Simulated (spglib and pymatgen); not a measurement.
Space group P6₃/mcm (No. 193); a = 5.203 Å, b = 5.203 Å, c = 14.532 Å, α = 90.00°, β = 90.00°, γ = 120.00°

```json
[
 {"atom": "Li", "site": "2b", "symmetry": "-3.m", "x": "0.0000", "y": "0.0000", "z": "0.0000"},
 {"atom": "Al", "site": "4d", "symmetry": "3.2", "x": "0.3333", "y": "0.6667", "z": "0.0000"},
 {"atom": "H", "site": "12k", "symmetry": "..m", "x": "0.3145", "y": "0.3145", "z": "0.6318"},
 {"atom": "Br", "site": "2a", "symmetry": "-62m", "x": "0.0000", "y": "0.0000", "z": "0.2500"},
 {"atom": "O", "site": "12k", "symmetry": "..m", "x": "0.3691", "y": "0.3691", "z": "0.5670"}
]
```

Problem. List all atoms of the conventional cell.

Solution. 32 atoms, in fractional coordinates:

```csv
atom,x,y,z
Li,0.0000,0.0000,0.0000
Li,0.0000,0.0000,0.5000
Al,0.3333,0.6667,0.0000
Al,0.3333,0.6667,0.5000
Al,0.6667,0.3333,0.0000
Al,0.6667,0.3333,0.5000
H,0.0000,0.3145,0.1318
H,0.0000,0.3145,0.3682
H,0.0000,0.6855,0.6318
H,0.0000,0.6855,0.8682
H,0.3145,0.0000,0.1318
H,0.3145,0.0000,0.3682
H,0.3145,0.3145,0.6318
H,0.3145,0.3145,0.8682
H,0.6855,0.0000,0.6318
H,0.6855,0.0000,0.8682
H,0.6855,0.6855,0.1318
H,0.6855,0.6855,0.3682
Br,0.0000,0.0000,0.2500
Br,0.0000,0.0000,0.7500
O,0.0000,0.3691,0.0670
O,0.0000,0.3691,0.4330
O,0.0000,0.6309,0.5670
O,0.0000,0.6309,0.9330
O,0.3691,0.0000,0.0670
O,0.3691,0.0000,0.4330
O,0.3691,0.3691,0.5670
O,0.3691,0.3691,0.9330
O,0.6309,0.0000,0.5670
O,0.6309,0.0000,0.9330
O,0.6309,0.6309,0.0670
O,0.6309,0.6309,0.4330
```

Structure: Materials Project mp-1097038, relaxed with DFT. Analysis: spglib and pymatgen, 0.01 Å.
